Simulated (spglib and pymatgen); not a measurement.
**Nd(CoSi)2 in I4/mmm**

Space group I4/mmm (No. 139); a = b = 3.9179 Å, c = 9.9728 Å, α = β = γ = 90.00°

```
atom  site  symmetry       x       y       z
----  ----  --------  ------  ------  ------
Nd      2a     4/mmm  0.0000  0.0000  0.0000
Co      4d      -4m2  0.0000  0.5000  0.2500
Si      4e       4mm  0.0000  0.0000  0.3651
```

In the conventional cell, repeated periodically, the Nd atom at (0.0000, 0.0000, 0.0000) of the first cell is removed; no atom relaxes.

**Question.** Which space group has the crystal after this change?

**Answer.** Tetragonal, point group 4/mmm (order 16, from 16), Pearson symbol tP9. Sites in one of the equivalent settings:

Space group P4/mmm (No. 123); a = b = 3.9179 Å, c = 9.9728 Å, α = β = γ = 90.00°

```csv
atom,site,symmetry,x,y,z
Co,4i,2mm.,0.0000,0.5000,0.2500
Si,2h,4mm,0.5000,0.5000,0.1349
Si,2g,4mm,0.0000,0.0000,0.3651
Nd,1d,4/mmm,0.5000,0.5000,0.5000
```

Structure: Materials Project mp-4228, relaxed with DFT. Worked out with spglib and pymatgen to 0.01 Å.
